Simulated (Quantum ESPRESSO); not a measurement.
Cs2LiSbCl6, space group I4/mmm (No. 139):

```xyz
10
Lattice="0.0000 5.2789 5.4389 5.2789 0.0000 5.4389 5.2789 5.2789 0.0000" Properties=species:S:1:pos:R:3 pbc="T T T"
Cs     7.9183     7.9183     8.1583
Cs     2.6394     2.6394     2.7194
Li     5.2789     5.2789     5.4389
Sb     0.0000     0.0000     0.0000
Cl     2.6734     5.2789     5.4389
Cl     7.8844     5.2789     5.4389
Cl     5.2789     2.6734     5.4389
Cl     5.2789     7.8844     5.4389
Cl     5.2789     5.2789     2.6795
Cl     5.2789     5.2789     8.1982
```
The cell was made here from a computed Materials Project entry: strained by +2 % along the cube axis and by -1 % across it, atoms relaxed (PBE without dispersion, pw.x of a modified build of Quantum ESPRESSO, symmetry kept). The parent is Cs2LiSbCl6 in Fm-3m; whether this form has been observed was not checked. Stability against distortions was not tested.

| site | Wyckoff letter | site symmetry |
|---|---|---|
| Cs | d | -4m2 |
| Li | b | 4/mmm |
| Sb | a | 4/mmm |
| Cl1 | h | m2m |
| Cl2 | e | 4mm |

Cores are frozen. Against all-electron runs on small test molecules, this scheme's |Vzz| missed by −3 to −9 % on Cl. Sb had no test against all-electron runs. Spin–orbit coupling is left out, a limit on Sb.

**Question.** Where does symmetry force the field gradient to vanish or to be axial, and what does PBE PAW (JTH datasets; density from pw.x of Quantum ESPRESSO, gradients reconstructed from it by a script) give?

**Answer.** 
```tsv
site	by symmetry	Vzz (a.u.)	η_Q
Cs	axial, η = 0 (an axis of order 3 or more)	under 0.02	–
Li	axial, η = 0 (an axis of order 3 or more)	under 0.02	–
Sb	axial, η = 0 (an axis of order 3 or more)	-0.060	0.00
Cl1	η is free	1.206	0.04
Cl2	axial, η = 0 (an axis of order 3 or more)	1.179	0.00
```
